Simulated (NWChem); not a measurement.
```csv
,SMILES,formula,geometry optimised at
A,O[SiH](O)O[SiH3],Si2H6O3,PBE0/def2-SVP
B,C[Si](F)(F)S,CH4F2SSi,PBE-D3(BJ)/def2-SVP
C,CO[SiH2]C,C2H8OSi,PBE0/def2-SVP
D,Br[SiH](F)Br,SiHBr2F,B3LYP/6-31G* (spherical d)
```

Q: Rank by solvation free energy in water, lowest first, as NWChem gives it at M05-2X/def2-SVP with SMD on gas-phase geometries. Flexible species stand in one conformer each, which need not be the lowest.

A: A (-6.5 kcal/mol), B (-2.1 kcal/mol), D (-0.9 kcal/mol), C (0.5 kcal/mol)
